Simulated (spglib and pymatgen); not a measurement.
Total pair distribution g(r) of the ideal crystal, all pairs weighted alike, broadened by a Gaussian of σ = 0.08 Å:

```
r (Å) | g(r)
      2.6 |  0.00
      2.7 |  0.05
      2.8 | #### 0.42
      2.9 | ###### 0.68
      3.0 | #### 0.40
      3.1 | ######## 0.92
      3.2 | ######### 1.00
      3.3 | ### 0.31
      3.4 | ######## 0.97
      3.5 | ########################## 2.93
      3.6 | ############################## 3.43
      3.7 | ##################### 2.46
      3.8 | ####### 0.83
      3.9 | ## 0.22
      4.0 | ######### 1.04
      4.1 | ################ 1.86
      4.2 | ################ 1.83
      4.3 | ########################## 3.00
      4.4 | ############################# 3.26
      4.5 | ############# 1.54
      4.6 | ## 0.25
      4.7 |  0.01
      4.8 |  0.05
      4.9 | ##### 0.56
      5.0 | ############## 1.63
      5.1 | ########### 1.21
      5.2 | ## 0.21
      5.3 |  0.05
      5.4 | ## 0.25
      5.5 | ### 0.36
      5.6 | # 0.14
      5.7 | ### 0.33
      5.8 | ####### 0.76
      5.9 | ### 0.39
      6.0 |  0.04
```

Q: Pick the candidate that matches the pair distribution.
A. Tl4CrI6, Cccm (No. 66), a = 12.9848 Å, b = 13.5261 Å, c = 9.9522 Å, α = β = γ = 90.00°
B. Tl4CdI6, P4/mnc (No. 128), a = b = 9.4047 Å, c = 9.9646 Å, α = β = γ = 90.00°
C. TlGeI3, Pnma (No. 62), a = 10.4102 Å, b = 4.4547 Å, c = 16.5672 Å, α = β = γ = 90.00°
D. Tl2TeI6, P2₁/c (No. 14), a = 7.9163 Å, b = 8.5151 Å, c = 13.7559 Å, α = γ = 90.00°, β = 124.59°

A: B, Tl4CdI6, P4/mnc (No. 128), a = b = 9.4047 Å, c = 9.9646 Å, α = β = γ = 90.00°

Other candidates: Tl2TeI6, DFT-relaxed, Materials Project mp-31077; Tl4CrI6, DFT-relaxed, Materials Project mp-23391; TlGeI3, DFT-relaxed, Materials Project mp-29288.

Structure: Materials Project mp-570339, relaxed with DFT. By spglib and pymatgen, symprec 0.01 Å.
